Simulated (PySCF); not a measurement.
Gas-phase reaction: H₃SiNH₂ + 3 N + 3 H → Si(NH₂)₄

Method: PySCF energies plus ideal-gas RRHO corrections (1 bar). † marks an energy on the PBE0/def2-TZVP geometry and frequencies; other levels use their own. CCSD(T) freezes the core. 6-31G* has spherical d functions here. Open shells (unrestricted): N (multiplicity 4), H (multiplicity 2); the rest are closed-shell singlets. B3LYP is the form with VWN-RPA correlation. H₃SiNH₂, Si(NH₂)₄: computed as isolated molecules; such fragments, hydroxides, amides, oligomers or adducts are transient or little studied in the gas. CCSD(T) isn't extrapolated to the basis-set limit.

CCSD(T)/def2-SVP† gives ΔH°(298 K) = -2108 kJ.

Question: What do r2SCAN/def2-TZVP†, B3LYP/6-31G*, PBE/def2-TZVP† give?

Answer: r2SCAN/def2-TZVP†: -2351 kJ; B3LYP/6-31G*: -2277 kJ; PBE/def2-TZVP†: -2449 kJ. For scale, ΔH°(298 K) is -2108 kJ at this level, -2402 kJ at ωB97M-V/def2-TZVP†, and runs from -3384 to -1330 kJ over the 18 levels computed.
